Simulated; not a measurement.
C3H9Al, singlet, at a GFN2-xTB geometry (such geometries of metal compounds can be far from the true shape); MP2/def2-TZVPD run with an electronic-structure code.

Input for the program:
Input for the program:
```yaml
crystal:
  periodic: [false, false, false]
  atoms:
    - {symbol: Al, position_ang: [-0.52387883, 1.36379340, 0.36755574]}
    - {symbol: H, position_ang: [-1.02666135, 1.60509553, 1.81583958]}
    - {symbol: H, position_ang: [-0.20909934, 2.63115851, -0.47049925]}
    - {symbol: C, position_ang: [-0.20815078, -0.50480951, -0.31923520]}
    - {symbol: C, position_ang: [0.05041770, -1.40575860, 0.90107493]}
    - {symbol: C, position_ang: [0.97974009, -0.52224495, -1.29602742]}
    - {symbol: H, position_ang: [-1.06761893, -0.93882228, -0.85907709]}
    - {symbol: H, position_ang: [0.13214313, -2.45623339, 0.61966111]}
    - {symbol: H, position_ang: [0.97417010, -1.11264401, 1.40241328]}
    - {symbol: H, position_ang: [-0.76381403, -1.30506141, 1.62303846]}
    - {symbol: H, position_ang: [0.81009375, 0.18418367, -2.11093071]}
    - {symbol: H, position_ang: [1.13113438, -1.51286112, -1.72695547]}
    - {symbol: H, position_ang: [1.89803487, -0.22725142, -0.78658856]}
basis:
  gaussian:
    orbitals: def2-TZVPD
magnetization: {spin_polarized: false}
correlation: {method: mp2}
```

What the program printed (banner, timings and long lists left out):

```
Functional definition: HF
1659 factors; integrals over basis functions are off by at most 7.7e-4 eV
mean field evaluation 1: about -9813.6387 eV, gradient 3.6e1 eV
mean field evaluation 2: about -9813.6692 eV, gradient 3.6e1 eV
mean field evaluation 4: about -9817.3933 eV, gradient 3.9e0 eV
mean field evaluation 8: about -9817.4512 eV, gradient 1.9e-1 eV
mean field -9817.45139889 eV, -360.7846844018 hartree, gradient 2.8e-6 eV, S^2 0.000000; 0 other end points of the search recorded, 0 dependent functions left out
8 core orbitals not correlated
reference -9817.45139889 eV, -360.7846844018 hartree; 12, 12 occupied and 215, 215 virtual orbitals, 1659 factors
second order -16.29166500 eV of doubles, -0.00000000 eV of singles
Total energy: -9833.74306390 eV, -361.3833920478 hartree
```
